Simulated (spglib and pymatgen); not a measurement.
**K$_{2}$Nb$_{3}$Cl$_{7}$O$_{5}$: one structure**

K2Nb3Cl7O5: monoclinic, a = 17.0885 Å, b = 8.9994 Å, c = 11.3173 Å, α = 90.00°, β = 112.84°, γ = 90.00°.

### Question
Compute d for (-1 3 -1) and (310) and their interplanar angle.

### Answer
d(-1 3 -1) = 2.783 Å, d(310) = 4.534 Å, angle between normals 77.0°; both lie in the zone [1 -3 -10].

### Question
Give the spacings of the planes (-1 -1 2) and (3 -2 2) and the angle between them.

### Answer
d(-1 -1 2) = 4.784 Å, d(3 -2 2) = 2.575 Å, angle between normals 43.6°; both lie in the zone [285].

### Question
Compute d for (311) and (-1 3 1) and their interplanar angle.

### Answer
d(311) = 3.727 Å, d(-1 3 1) = 2.891 Å, angle between normals 65.2°; both lie in the zone [-1 -2 5].

The structure is the DFT-relaxed one (GGA, GGA+U or r2SCAN) of Materials Project entry mp-559790. Analysis: spglib and pymatgen, 0.01 Å.
